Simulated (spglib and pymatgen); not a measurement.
```cif
data_Ba4Bi6
_chemical_formula_sum 'Ba4 Bi6'
_space_group_name_H-M_alt 'Immm'
_space_group_IT_number 71
_space_group_name_Hall '-I 2 2'
_cell_length_a 4.80612
_cell_length_b 8.03196
_cell_length_c 10.29051
_cell_angle_alpha 90.000
_cell_angle_beta 90.000
_cell_angle_gamma 90.000
loop_
_space_group_symop_operation_xyz
  'x, y, z'
  '-x, -y, -z'
  '-x, -y, z'
  'x, y, -z'
  'x, -y, -z'
  '-x, y, z'
  '-x, y, -z'
  'x, -y, z'
  'x+1/2, y+1/2, z+1/2'
  '-x+1/2, -y+1/2, -z+1/2'
  '-x+1/2, -y+1/2, z+1/2'
  'x+1/2, y+1/2, -z+1/2'
  'x+1/2, -y+1/2, -z+1/2'
  '-x+1/2, y+1/2, z+1/2'
  '-x+1/2, y+1/2, -z+1/2'
  'x+1/2, -y+1/2, z+1/2'
loop_
_atom_site_label
_atom_site_type_symbol
_atom_site_symmetry_multiplicity
_atom_site_Wyckoff_symbol
_atom_site_fract_x
_atom_site_fract_y
_atom_site_fract_z
_atom_site_occupancy
Ba1 Ba 4 j 0.00000 0.50000 0.22408 1
Bi1 Bi 4 h 0.00000 0.20443 0.50000 1
Bi2 Bi 2 a 0.00000 0.00000 0.00000 1
```

**Question.** Do the factor-group analysis of the Γ-point phonons.

**Answer.** Point group mmm, 5 atoms in the primitive cell, 15 modes. Γ = 2Ag + B1g + B2g + 2B3g + 3B1u + 3B2u + 3B3u. Acoustic: B1u + B2u + B3u. IR active: 2B1u + 2B2u + 2B3u. Raman active: 2Ag + B1g + B2g + 2B3g. Silent: none. (Labels as in phonopy's character tables, standard setting.)

**Question.** Can this crystal be polar, piezoelectric or chiral, and how many independent tensor components has it?

**Answer.** 
```
Quantity                                                                               Result
------------------------  -------------------------------------------------------------------
Point group                                                                               mmm
Centre of inversion                                                                       yes
Chiral (Sohncke) group                                                                     no
Spontaneous polarisation                                                            forbidden
Dielectric tensor                                       3 independent; non-zero ε11, ε22, ε33
Piezoelectric tensor                                                                 all zero
Elastic tensor            9 independent; non-zero C11, C12, C13, C22, C23, C33, C44, C55, C66
```

(Cartesian frame: a along x, b in the xy plane; Voigt indices.)

Coordinates from mp-569529 of the Materials Project (computed, not measured). By spglib and pymatgen, symprec 0.01 Å.
